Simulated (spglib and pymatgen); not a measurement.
Space group C2/m (No. 12); a = 13.745 Å, b = 3.740 Å, c = 7.089 Å, α = 90.00°, β = 112.33°, γ = 90.00°

```
atom  site  symmetry       x       y       z
----  ----  --------  ------  ------  ------
Na      4i         m  0.1385  0.0000  0.5596
Zr      2a       2/m  0.0000  0.0000  0.0000
Cu      4i         m  0.3213  0.0000  0.0136
S       4i         m  0.2042  0.0000  0.2012
S       4i         m  0.4901  0.0000  0.2488
```

Q: List all atoms of the conventional cell.

A: 18 atoms, in fractional coordinates:

| atom | x | y | z |
|---|---|---|---|
| Na | 0.1385 | 0.0000 | 0.5596 |
| Na | 0.3615 | 0.5000 | 0.4404 |
| Na | 0.6385 | 0.5000 | 0.5596 |
| Na | 0.8615 | 0.0000 | 0.4404 |
| Zr | 0.0000 | 0.0000 | 0.0000 |
| Zr | 0.5000 | 0.5000 | 0.0000 |
| Cu | 0.1787 | 0.5000 | 0.9864 |
| Cu | 0.3213 | 0.0000 | 0.0136 |
| Cu | 0.6787 | 0.0000 | 0.9864 |
| Cu | 0.8213 | 0.5000 | 0.0136 |
| S | 0.2042 | 0.0000 | 0.2012 |
| S | 0.2958 | 0.5000 | 0.7988 |
| S | 0.7042 | 0.5000 | 0.2012 |
| S | 0.7958 | 0.0000 | 0.7988 |
| S | 0.0099 | 0.5000 | 0.7512 |
| S | 0.4901 | 0.0000 | 0.2488 |
| S | 0.5099 | 0.0000 | 0.7512 |
| S | 0.9901 | 0.5000 | 0.2488 |

Structure: Materials Project mp-556536, relaxed with DFT. Worked out with spglib and pymatgen to 0.01 Å.
